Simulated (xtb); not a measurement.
xtb input:

```bash
xtb mol.xyz --gfn 2 --ohess tight --chrg -1 --uhf 0
```
mol.xyz:
```
11

C      2.17945189     0.02694631     0.00044851
C      0.74852032    -0.33552830    -0.35633397
O      0.42906936    -1.32598360    -0.96722980
C     -0.32126944     0.54637492     0.24777304
O     -0.05944356     1.47043950     0.88368544
C     -1.72757293     0.18502118    -0.07444859
H      2.85153585    -0.69089824    -0.49468180
H      2.33023361    -0.03962653     1.05637388
H     -1.93313886     0.17421352    -1.09970687
H     -2.00240559    -0.82051422     0.33568286
H     -2.46299162     0.91196129     0.42882478
```

Problem. Predict the final energy.

Solution. -19.40843 Eh (GFN2-xTB).

It need not be the lowest isomer of its formula. Whether it binds its extra electron was not tested at this geometry.
